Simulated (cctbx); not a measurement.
**Accept or mend?**

Cell a = 7.2530 Å, b = 7.2530 Å, c = 21.2250 Å, α = 90.00°, β = 90.00°, γ = 120.00°; space group R-3 (no. 148).

The data are simulated with cctbx, not measured: Cu Kα, λ = 1.54184 Å, to d = 0.8 Å, 70 % of the full sphere, strongest reflection 40000 counts, noise from counting, a 3 % proportional error and a noise floor of 2 counts (s.d.); no absorption, and some extinction, which the refinements don't model.

An anisotropic refinement with weights 1/σ² prints:

```text
Rint 0.024, 443 unique reflections to 0.80 A
cycle     R1     wR2    GooF  max shift (A)
   1  0.0853  0.2533  11.022   0.01427
   2  0.0156  0.0452   1.966   0.00002
final R1 0.0156 wR2 0.0452 GooF 1.966  parameters 20  data/parameter 22.1
atom        x        y        z      Ueq    occ   su(xyz)  su(Uiso or U11)
Ce1    0.00000  0.00000  0.00000   0.0174  1.000  0.00000  0.0002
Ag1    0.70060  0.71142  0.20950   0.0143  1.000  0.00005  0.0002
S1     0.35653  0.35293  0.24581   0.0206  1.000  0.00018  0.0005
difference map: max 3.62 min -0.42 rms 0.16
Q1    0.0000  0.0000  0.3743    6    3.72  2.56 A from S1
Q2    0.0000  0.0000  0.1070    6    0.40  2.27 A from Ce1
Q3    0.9928  0.3559  0.8299   18    0.32  1.02 A from Ag1
Q4    0.0831  0.1615  0.5906   18    0.32  1.53 A from S1
Q5    0.0819  0.5302  0.1388   18    0.31  1.34 A from Ag1
Q6    0.0364  0.8887  0.9982   18    0.27  0.97 A from Ce1
```

Q: Accept it or mend it, and why?

Mend it. The fault: an atom left out, Li at (1/3, 2/3, 0.0397). Against the right model at the same level, R1 goes from 0.0091 to 0.0156 and GooF from 0.96 to 1.97 and the top difference peak, 3.7 e/Å³, lies 2.56 Å from S1. Q1 is the missing atom. With scattering power missing, scale and phases suffer, so peaks may also grow on the heavy atoms.

The compound is Li2CeAg6S6. The right model at the same level gives:

```text
Rint 0.024, 443 unique reflections to 0.80 A
cycle     R1     wR2    GooF  max shift (A)
   1  0.0828  0.2489  10.870   0.02324
   5  0.0091  0.0221   0.963   0.00020
final R1 0.0091 wR2 0.0221 GooF 0.963  parameters 23  data/parameter 19.3
atom        x        y        z      Ueq    occ   su(xyz)  su(Uiso or U11)
Ce1    0.00000  0.00000  0.00000   0.0177  1.000  0.00000  0.0001
Ag1    0.70060  0.71139  0.20950   0.0144  1.000  0.00002  0.0001
S1     0.35667  0.35290  0.24581   0.0208  1.000  0.00009  0.0002
Li1    0.33333  0.66667  0.04089   0.0527  1.000  0.00054  0.0037
difference map: max 0.38 min -0.43 rms 0.10
Q1    0.0000  0.0000  0.1089    6    0.39  2.31 A from Ce1
Q2    0.0138  0.6398  0.1693   18    0.32  1.01 A from Ag1
Q3    0.0330  0.5526  0.5481   18    0.31  1.20 A from S1
Q4    0.0819  0.5292  0.1371   18    0.31  1.34 A from Ag1
Q5    0.0193  0.1894  0.8056   18    0.30  1.68 A from S1
Q6    0.0503  0.8585  0.1274   18    0.28  1.51 A from Ag1
```

Isotropic U is held between 0.0001 and 1 Å² by the program, and listed peak heights are interpolated, so they can pass the grid's maximum.

This is a model crystal, built by substitution and not relaxed, with assumed displacement parameters.

Run times and hardware (cctbx, Li2CeAg6S6), all on 1 thread of Arm Neoverse V2, shared host:

| run | wall time |
| --- | --- |
| refinement | 0.7 s |
| refinement (altered settings) | 0.41 s |

[Middle refinement cycles are left out of these outputs.]

[Logs are printed without paths, hosts, clocks, repeated set-up lines and the standing remarks that a program may print on its own settings, such as how far it seeks lower states.]
